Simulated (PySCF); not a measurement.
Constitutional and geometric isomers with formula C3H4O2. Gas-phase values, no solvent. One relaxed conformer stands for each flexible species; it need not be the lowest. Strings in code marks are SMILES.

The vertical ionisation energy (Delta-SCF) from two functionals at the same geometries (B3LYP-D3(BJ)/def2-TZVP), both in PySCF: PBE-D3(BJ)/def2-TZVP and B3LYP-D3(BJ)/def2-TZVP. B3LYP has the VWN-RPA correlation part, as in Gaussian. Delta-SCF ions had no search for a lower state. 

```csv
species,PBE-D3(BJ)/def2-TZVP (eV),B3LYP-D3(BJ)/def2-TZVP (eV)
"`C(=O)CC=O` (O–C–C–C torsion -70°, C–C–C–O torsion -126°)",9.43,9.91
"`OC1(O)C=C1` (H–O–C–O torsion -53°, O–C–O–H torsion -53°)",9.25,9.64
`OCC1=CO1`,8.41,8.58
"`C(/C=O)=C\O` (O–C–C–C torsion 0°, C–C–O–H torsion 0°)",9.29,9.60
```

Over these rows, drawn at random from the members with no instability flagged (it was tested for open shells, ions and some series alone), PBE minus B3LYP-D3(BJ): mean -0.34 eV, from -0.49 eV to -0.18 eV.
